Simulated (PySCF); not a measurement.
All values below come from B3LYP-D3(BJ)/def2-TZVP // PBE0-D4/def2-TZVP (PySCF 2.14.0). Gas-phase values, no solvent. One relaxed conformer stands for a flexible species; it need not be the lowest. B3LYP has the VWN-RPA correlation part, as in Gaussian. Delta-SCF ions had no search for a lower state. Excitations are Tamm–Dancoff values on a coarser integration grid. The basis has no diffuse functions, so Rydberg states are missing or too high.

Reference species (SMILES): `NC(O)=C=O` (neutral, multiplicity 1).

```json
{
  "vertical ionisation energy (Delta-SCF)": "8.60 eV",
  "HOMO": "-5.99 eV",
  "T1 excitation (TDA)": "2.59 eV",
  "HOMO–LUMO gap": "4.70 eV"
}
```

Changed species: `[H]/N=C/OC=O` (N–C–O–C torsion 180°, C–O–C–O torsion 0°).

Q: Give the shifts of the vertical ionisation energy (Delta-SCF), HOMO, T1 excitation (TDA) and HOMO–LUMO gap.

A: the vertical ionisation energy (Delta-SCF) increases by 2.04 eV, to 10.64 eV; the HOMO drops by 2.15 eV, to -8.14 eV; the T1 excitation (TDA) rises by 2.13 eV, to 4.72 eV; the HOMO–LUMO gap rises by 2.05 eV, to 6.75 eV.
